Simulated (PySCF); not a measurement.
Gas-phase reaction: 2 BBr3 + 2 H2 → 3 Br2 + 2 BH2

Computed with PySCF and rigid-rotor harmonic-oscillator thermochemistry at 1 bar. † marks an energy on the PBE0/def2-TZVP geometry and frequencies; other levels use their own. MP2 freezes the core. 6-31G* has spherical d functions here. Open shells (unrestricted): BH2 (multiplicity 2); the rest are closed-shell singlets. B3LYP is the form with VWN-RPA correlation. Br: all electrons, no relativistic terms. MP2 isn't extrapolated to the basis-set limit.

| level | ΔH°(298 K), kJ |
|---|---|
| B3LYP/6-31G* | 1100 |
| B3LYP/def2-TZVP† | 1079 |
| BLYP/def2-TZVP† | 1058 |
| HF/6-31G* | ___ |
| M06-2X/def2-TZVP† | 1138 |
| MP2/def2-TZVPP† | ___ |
| PBE/def2-TZVP† | ___ |
| PBE0/def2-SVP† | 1193 |
| PBE0/def2-TZVP | 1138 |
| ωB97M-V/def2-TZVP† | 1163 |
| ωB97X-V/def2-TZVP† | ___ |

Task: Fill in the missing entries.

Result: 
- HF/6-31G*, ΔH°(298 K), kJ: 990
- MP2/def2-TZVPP†, ΔH°(298 K), kJ: 1242
- PBE/def2-TZVP†, ΔH°(298 K), kJ: 1134
- ωB97X-V/def2-TZVP†, ΔH°(298 K), kJ: 1150
